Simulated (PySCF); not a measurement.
Gas-phase reaction: 3 H₂S + 2 C₃H₆ (cyclic) ⇌ 3 (CH₃)₂S

Method: PySCF energies (xtb for GFN2) plus ideal-gas RRHO corrections (1 bar). † marks an energy on the PBE0/def2-TZVP geometry and frequencies; other levels use their own. MP2 and CCSD(T) freeze the core. All species are closed-shell singlets. MP2 isn't extrapolated to the basis-set limit. CCSD(T) isn't extrapolated to the basis-set limit.

| level | ΔH°(298 K), kJ |
|---|---|
| CCSD(T)/def2-TZVPP† | (withheld) |
| GFN2-xTB | -84 |
| MP2/def2-SVP† | -105 |
| PBE0/def2-SVP† | -131 |
| r2SCAN/def2-TZVP† | (withheld) |

Question: Some entries are withheld; supply them.

Answer: 
- CCSD(T)/def2-TZVPP†, ΔH°(298 K), kJ: -147
- r2SCAN/def2-TZVP†, ΔH°(298 K), kJ: -168
